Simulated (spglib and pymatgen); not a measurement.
## Pr3(CuSn)4 structure problem

```cif
data_Cu8Pr6Sn8
_chemical_formula_sum 'Pr6 Cu8 Sn8'
_space_group_name_H-M_alt 'Immm'
_space_group_IT_number 71
_space_group_name_Hall '-I 2 2'
_cell_length_a 4.59274
_cell_length_b 7.01796
_cell_length_c 15.12504
_cell_angle_alpha 90.000
_cell_angle_beta 90.000
_cell_angle_gamma 90.000
loop_
_atom_site_label
_atom_site_type_symbol
_atom_site_symmetry_multiplicity
_atom_site_Wyckoff_symbol
_atom_site_fract_x
_atom_site_fract_y
_atom_site_fract_z
_atom_site_occupancy
Pr1 Pr 2 d 0.00000 0.50000 0.00000 1
Pr2 Pr 4 i 0.00000 0.00000 0.13410 1
Cu1 Cu 8 l 0.00000 0.18134 0.33296 1
Sn1 Sn 4 h 0.50000 0.19947 0.00000 1
Sn2 Sn 4 j 0.00000 0.50000 0.21652 1
```

**Question.** Which lines does a powder of this crystal give with Cu Kα radiation (λ = 1.54184 Å)?

**Answer.** Simulated powder pattern, Cu Kα, λ = 1.54184 Å (kinematic, ideal powder, no thermal factors, no anomalous dispersion; the 30 strongest lines at most, above 1 %, up to 2θ = 90°):

```json
[
 {"2θ (°)": "25.38", "d (Å)": "3.509", "I/Imax (%)": "8.2", "hkl": "(020)"},
 {"2θ (°)": "26.25", "d (Å)": "3.395", "I/Imax (%)": "6.6", "hkl": "(103)"},
 {"2θ (°)": "28.03", "d (Å)": "3.183", "I/Imax (%)": "6.9", "hkl": "(022)"},
 {"2θ (°)": "32.22", "d (Å)": "2.778", "I/Imax (%)": "24", "hkl": "(015)"},
 {"2θ (°)": "32.66", "d (Å)": "2.742", "I/Imax (%)": "92", "hkl": "(121)"},
 {"2θ (°)": "33.24", "d (Å)": "2.695", "I/Imax (%)": "100", "hkl": "(114)"},
 {"2θ (°)": "35.61", "d (Å)": "2.521", "I/Imax (%)": "19", "hkl": "(006)"},
 {"2θ (°)": "36.84", "d (Å)": "2.440", "I/Imax (%)": "7.3", "hkl": "(123)"},
 {"2θ (°)": "39.23", "d (Å)": "2.296", "I/Imax (%)": "44", "hkl": "(200)"},
 {"2θ (°)": "42.61", "d (Å)": "2.122", "I/Imax (%)": "24", "hkl": "(033)"},
 {"2θ (°)": "43.84", "d (Å)": "2.065", "I/Imax (%)": "6.5", "hkl": "(017)"},
 {"2θ (°)": "44.17", "d (Å)": "2.050", "I/Imax (%)": "22", "hkl": "(125)"},
 {"2θ (°)": "45.12", "d (Å)": "2.010", "I/Imax (%)": "12", "hkl": "(132)"},
 {"2θ (°)": "49.24", "d (Å)": "1.851", "I/Imax (%)": "9.6", "hkl": "(035)"},
 {"2θ (°)": "51.64", "d (Å)": "1.770", "I/Imax (%)": "12", "hkl": "(215)"},
 {"2θ (°)": "52.13", "d (Å)": "1.754", "I/Imax (%)": "6.6", "hkl": "(040)"},
 {"2θ (°)": "53.66", "d (Å)": "1.708", "I/Imax (%)": "9.9", "hkl": "(127)"},
 {"2θ (°)": "54.02", "d (Å)": "1.698", "I/Imax (%)": "11", "hkl": "(206)"},
 {"2θ (°)": "59.29", "d (Å)": "1.558", "I/Imax (%)": "17", "hkl": "(233)"},
 {"2θ (°)": "60.27", "d (Å)": "1.536", "I/Imax (%)": "5.0", "hkl": "(217)"},
 {"2θ (°)": "64.69", "d (Å)": "1.441", "I/Imax (%)": "8.4", "hkl": "(235)"},
 {"2θ (°)": "64.77", "d (Å)": "1.439", "I/Imax (%)": "6.0", "hkl": "(129)"},
 {"2θ (°)": "66.43", "d (Å)": "1.407", "I/Imax (%)": "7.7", "hkl": "(1 1 10)"},
 {"2θ (°)": "66.80", "d (Å)": "1.400", "I/Imax (%)": "5.6", "hkl": "(138)"},
 {"2θ (°)": "66.98", "d (Å)": "1.397", "I/Imax (%)": "11", "hkl": "(321)"},
 {"2θ (°)": "67.14", "d (Å)": "1.394", "I/Imax (%)": "6.1", "hkl": "(240)"},
 {"2θ (°)": "67.32", "d (Å)": "1.391", "I/Imax (%)": "12", "hkl": "(314)"},
 {"2θ (°)": "68.78", "d (Å)": "1.365", "I/Imax (%)": "6.4", "hkl": "(039)"},
 {"2θ (°)": "75.10", "d (Å)": "1.265", "I/Imax (%)": "16", "hkl": "(154)"},
 {"2θ (°)": "82.15", "d (Å)": "1.173", "I/Imax (%)": "7.8", "hkl": "(239)"}
]
```

Structure: Materials Project mp-975640, relaxed with DFT. Analysis: spglib and pymatgen, 0.01 Å.
